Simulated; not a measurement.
# Random alloy of the tetragonal HfO2-TiO2 line, x = 0.25 (96 atoms), relaxed: mesh and functional compared

Which bonds does the relaxation leave, and how do the Kohn-Sham gap, forces and pressure change with k-mesh and functional?

Calculated with an electronic-structure code: Kohn-Sham DFT, PBE, PAW (set soft_2), plane waves; cutoff 420 eV, k-mesh 2×2×2, fermi-dirac smearing of 0.025 eV.

**The cell**

The cell holds 96 atoms: 24 Hf, 64 O and 8 Ti. Cell: a = 10.027 Å, b = 10.027 Å, c = 10.329 Å, α = 90.0°, β = 90.0°, γ = 90.0°. It derives from HfO2 (tetragonal HfO2-TiO2) and TiO2, repeated 2×2×2. Tetragonal HfO2-TiO2: 96 atoms, 8 of 32 Hf sites given to Ti at random, cell and internal coordinates interpolated linearly between the end members (Vegard's rule); not relaxed, displaced by a Gaussian of 0.02 Å. Lattice constants are starting values near those of PBE.

Cell and atoms were relaxed with PBE. The walk converged after 27 steps by the program's count, with a largest force component of 0.0128 eV/Å; it began at an r.m.s. force component of 0.65 eV/Å. The edges went from 10.027, 10.027, 10.329 to 10.231, 10.203, 10.747 Å, and the volume from 10.818 to 11.537 Å³ an atom (+6.6 %).

The input of the reference single point:

```yaml
crystal:
  lattice:
    - [10.22988, 0.07314, -0.09575]
    - [0.07314, 10.17026, 0.81406]
    - [-0.09864, 0.83858, 10.71389]
  atoms:
    - { symbol: Hf, position: [0.26828, 0.39346, 0.14093] }
    - { symbol: Hf, position: [0.23468, 0.11547, 0.35497] }
    - { symbol: O, position: [0.12909, 0.97572, 0.01824] }
    - { symbol: O, position: [0.1275, 0.97384, 0.26814] }
    [... 90 atom lines left out ...]
    - { symbol: O, position: [0.60274, 0.71489, 0.92743] }
    - { symbol: O, position: [0.66537, 0.728, 0.67912] }
kpoints:
  mp_grid: { grid: [2, 2, 2] }
hamiltonian:
  xc: pbe
scf:
  occupations: { method: fermi_dirac, width: 0.025 }
output:
  forces: true
  stress: true
  populations: true
  dos:
    method: { smearing: { sigma: 0.08 } }
    de: 0.05
    projected: { site_lists: { Hf: [Hf], O: [O], Ti: [Ti] } }
  eigenvalues: true
  write_density: true
  write_potential: true
  volumetric_format: npy
```

**Bonds after relaxation**

Bonds by pair of elements; cutoffs follow the first minimum of g(r), held within bounds set by covalent radii, and pairs that aren't listed don't count as bonded:

| pair A-B | cutoff (Å) | bonds | mean length (Å) | spread (Å) | shortest (Å) | B about A | A about B |
| --- | --- | --- | --- | --- | --- | --- | --- |
| O-Hf | 2.83 | 168 | 2.16 | 0.102 | 2.01 | 2.62 | 7 |
| O-Ti | 2.64 | 51 | 2.07 | 0.223 | 1.83 | 0.797 | 6.38 |

The cutoff for O-Ti falls short of the minimum of g(r), so counts run low and odd coordinations can be artefacts.

How many atoms have how many bonded neighbours:

| element | mean | 3 | 4 | 6 | 7 |
| --- | --- | --- | --- | --- | --- |
| Hf | 7 | 0 | 0 | 0 | 24 |
| O | 3.42 | 37 | 27 | 0 | 0 |
| Ti | 6.38 | 0 | 0 | 5 | 3 |

**Levels of theory**

Single points at the relaxed geometry:

| functional | k-mesh | Kohn-Sham gap (eV) | pressure (GPa) | r.m.s. force component (eV/Å) | SCF cycles | time |
| --- | --- | --- | --- | --- | --- | --- |
| PBE | 2×2×2 | 2.729 | 0.01 | 0.003 | 11 | 9.8 s |
| PBE | 3×3×3 | 2.731 | 0.01 | 0.003 | 11 | 17 s |
| PBE | 1×1×1 | 2.737 | 0.04 | 0.009 | 11 | 3.9 s |
| HSE06 | 1×1×1 | 4.279 | -6.03 | 0.118 | 24 | 47 s |
| r2SCAN | 2×2×2 | 3.070 | -5.44 | 0.045 | 11 | 12 s |
| PBEsol | 2×2×2 | 2.710 | -7.03 | 0.043 | 12 | 8.3 s |

The gap is that between the highest filled and lowest empty Kohn-Sham level on the run's k-points. Cutoffs: 420 eV for PBE, HSE06 and PBEsol; 500 eV for r2SCAN.

**Findings**

The relaxation changed a cell angle by 9.0°, the edge ratios by 2.3 % and moved atoms by 0.47 Å r.m.s., so the cell may have left the structure that it is named for. The Kohn-Sham gap is 2.73 eV with PBE on the 2×2×2 mesh and 2.73 eV on 3×3×3. On the 1×1×1 mesh HSE06 changes the gap by +1.54 eV against PBE. Carrying that shift over to the 3×3×3 mesh gives 2.73 + 1.54 = 4.27 eV, an estimate that takes the shift to be alike at all k-points. On the reference's mesh the gap changes with r2SCAN by +0.34 eV and PBEsol by -0.02 eV. Against the reference the pressure changes with r2SCAN by -5.5 GPa and PBEsol by -7.0 GPa; a negative change means a smaller volume than PBE would take. The denser mesh moves the energy by -0.0 meV/atom and the pressure by +0.00 GPa.

Limits: All single points share the geometry relaxed with PBE. One random arrangement of the atoms on their sites. Spin–orbit coupling is left out, which matters for the levels of the heavy elements. In some runs the program notes that the exchange threshold is loose for the stress and the SCF threshold is loose for the stress.

Wall times in the study that this comes from, which may hold more runs than are used here (Hf3TiO8, 96 atoms), all on 1 × NVIDIA H100 80GB HBM3 with 9 threads of AMD EPYC 7R13 (Zen 3), shared host:

| run | level | k-mesh | cutoff | wall time |
| --- | --- | --- | --- | --- |
| SCF | PBE | 2×2×2 | 420 eV | 6.1 s |
| cell relaxation | PBE | 2×2×2 | 420 eV | 2.1 min |
| SCF and DOS | PBE | 2×2×2 | 420 eV | 9.8 s |
| SCF and DOS | PBE | 3×3×3 | 420 eV | 17 s |
| SCF and DOS | PBE | 1×1×1 | 420 eV | 3.9 s |
| SCF and DOS | HSE06 | 1×1×1 | 420 eV | 47 s |
| SCF and DOS | r2SCAN | 2×2×2 | 500 eV | 12 s |
| SCF and DOS | PBEsol | 2×2×2 | 420 eV | 8.3 s |

[Logs are printed without paths, hosts, clocks, repeated set-up lines and the standing remarks that a program may print on its own settings, such as how far it seeks lower states.]

[Hosts, paths, dates, database ids (printed as entryN), source tags and the programs' standing remarks are cut or masked in the printed files.]
